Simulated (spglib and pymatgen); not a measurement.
```cif
data_Ga4Lu4Pd4
_chemical_formula_sum 'Lu4 Ga4 Pd4'
_space_group_name_H-M_alt 'Pnma'
_space_group_IT_number 62
_space_group_name_Hall '-P 2ac 2n'
_cell_length_a 6.75064
_cell_length_b 4.38969
_cell_length_c 7.51840
_cell_angle_alpha 90.000
_cell_angle_beta 90.000
_cell_angle_gamma 90.000
loop_
_atom_site_label
_atom_site_type_symbol
_atom_site_symmetry_multiplicity
_atom_site_Wyckoff_symbol
_atom_site_fract_x
_atom_site_fract_y
_atom_site_fract_z
_atom_site_occupancy
Lu1 Lu 4 c 0.01347 0.75000 0.20219 1
Ga1 Ga 4 c 0.31812 0.25000 0.07799 1
Pd1 Pd 4 c 0.22012 0.25000 0.40624 1
```

### Question
What layers does a cut along (100) meet, and what is the surface unit cell?

### Answer
Surface mesh 4.390 Å × 7.518 Å, angle 90.0°, area 33.00 Å². The stacking repeats (up to a lateral shift) every 6.751 Å. Layers (atoms within 0.1 Å grouped), per mesh:

```tsv
layer	height (Å)	atoms	gap to next (Å)
1	0.00	Lu	0.18
2	0.18	Lu	1.14
3	1.32	Ga	0.26
4	1.58	Pd	0.40
5	1.98	Pd	0.26
6	2.24	Ga	1.14
7	3.38	Lu	0.18
8	3.56	Lu	1.14
9	4.69	Ga	0.26
10	4.95	Pd	0.40
11	5.36	Pd	0.26
12	5.61	Ga	1.14
```

Structure: Materials Project mp-1103238, relaxed with DFT. (spglib and pymatgen; tolerance 0.01 Å.)
